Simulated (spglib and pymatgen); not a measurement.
Simulated powder pattern, Co Kα, λ = 1.79026 Å (kinematic, ideal powder, no thermal factors, no anomalous dispersion; the 14 strongest lines at most, above 1 %, up to 2θ = 90°):

```
2θ (°)  I/Imax (%)
------  ----------
21.63           16
28.38           49
36.98           24
37.74           22
42.36          100
43.24           54
43.91           50
53.86           54
62.79           27
70.32           23
71.30           21
78.73          9.5
86.85           12
87.77           10
```

Pick the candidate that matches the pattern.
A. Tb2Si4Mo3, P2₁/c (No. 14), a = 6.8566 Å, b = 6.9199 Å, c = 6.7484 Å, α = γ = 90.00°, β = 108.87°
B. Tb2Si5Ru3, Ibam (No. 72), a = 9.6090 Å, b = 12.1031 Å, c = 5.5961 Å, α = β = γ = 90.00°
C. Tb6NiBr10, P-1 (No. 2), a = 7.2855 Å, b = 9.0912 Å, c = 9.1145 Å, α = 108.41°, β = 97.13°, γ = 105.78°
D. Tb2Si5Ni3, Ibam (No. 72), a = 9.5401 Å, b = 11.0716 Å, c = 5.6454 Å, α = β = γ = 90.00°

D, Tb2Si5Ni3, Ibam (No. 72), a = 9.5401 Å, b = 11.0716 Å, c = 5.6454 Å, α = β = γ = 90.00°

Other candidates: Tb2Si5Ru3, DFT-relaxed, Materials Project mp-16478; Tb2Si4Mo3, DFT-relaxed, Materials Project mp-1190079; Tb6NiBr10, DFT-relaxed, Materials Project mp-1189005.

The structure is the DFT-relaxed one (GGA, GGA+U or r2SCAN) of Materials Project entry mp-15204. (spglib and pymatgen; tolerance 0.01 Å.)
